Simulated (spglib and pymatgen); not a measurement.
Simulated powder pattern, Fe Kα, λ = 1.93735 Å (kinematic, ideal powder, no thermal factors, no anomalous dispersion; the 14 strongest lines at most, above 1 %, up to 2θ = 90°):

| 2θ (°) | I/Imax (%) |
|---|---|
| 10.37 | 10 |
| 31.86 | 12 |
| 42.22 | 22 |
| 42.38 | 13 |
| 42.53 | 100 |
| 46.68 | 9.8 |
| 47.81 | 21 |
| 55.00 | 15 |
| 56.26 | 17 |
| 56.62 | 23 |
| 57.01 | 22 |
| 73.44 | 9.6 |
| 83.94 | 12 |
| 84.56 | 15 |

### Question
Pick the candidate that matches the pattern.
(A) HoCuGe, P6₃mc (No. 186), a = b = 4.2201 Å, c = 7.1525 Å, α = β = 90.00°, γ = 120.00°
(B) HoAl3Cu, I4mm (No. 107), a = b = 4.0966 Å, c = 10.6197 Å, α = β = γ = 90.00°
(C) Ho(FeGe)2, I4/mmm (No. 139), a = b = 3.8972 Å, c = 10.8535 Å, α = β = γ = 90.00°
(D) Ho2CuGe6, Amm2 (No. 38), a = 4.0852 Å, b = 4.0596 Å, c = 21.4387 Å, α = β = γ = 90.00°

### Answer
D, Ho2CuGe6, Amm2 (No. 38), a = 4.0852 Å, b = 4.0596 Å, c = 21.4387 Å, α = β = γ = 90.00°

Other candidates: Ho(FeGe)2, DFT-relaxed, Materials Project mp-3065; HoCuGe, DFT-relaxed, Materials Project mp-9389; HoAl3Cu, DFT-relaxed, Materials Project mp-1224113.

The structure is the DFT-relaxed one (GGA, GGA+U or r2SCAN) of Materials Project entry mp-1101077. Worked out with spglib and pymatgen to 0.01 Å.
